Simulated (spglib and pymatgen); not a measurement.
```cif
data_Ga8Li8O48Se16
_chemical_formula_sum 'Li8 Ga8 Se16 O48'
_space_group_name_H-M_alt 'I-42d'
_space_group_IT_number 122
_space_group_name_Hall 'I -4 2bw'
_cell_length_a 10.73395
_cell_length_b 10.73395
_cell_length_c 10.01946
_cell_angle_alpha 90.000
_cell_angle_beta 90.000
_cell_angle_gamma 90.000
loop_
_atom_site_label
_atom_site_type_symbol
_atom_site_symmetry_multiplicity
_atom_site_Wyckoff_symbol
_atom_site_fract_x
_atom_site_fract_y
_atom_site_fract_z
_atom_site_occupancy
Li1 Li 8 d 0.43577 0.25000 0.12500 1
Ga1 Ga 8 d 0.25000 0.21233 0.37500 1
Se1 Se 16 e 0.22527 0.05351 0.09072 1
O1 O 16 e 0.29422 0.07324 0.24652 1
O2 O 16 e 0.31717 0.15871 0.00107 1
O3 O 16 e 0.08256 0.20500 0.28995 1
```

Q: How many optical modes are there at Γ, of which symmetry, and which show in IR and Raman spectra?

A: Point group -42m, 40 atoms in the primitive cell, 120 modes. Γ = 14A1 + 16A2 + 14B1 + 16B2 + 30E. Acoustic: B2 + E. IR active: 15B2 + 29E. Raman active: 14A1 + 14B1 + 15B2 + 29E. Silent: 16A2. (Labels as in phonopy's character tables, standard setting.)

Coordinates from mp-1198930 of the Materials Project (computed, not measured). Analysis: spglib and pymatgen, 0.01 Å.
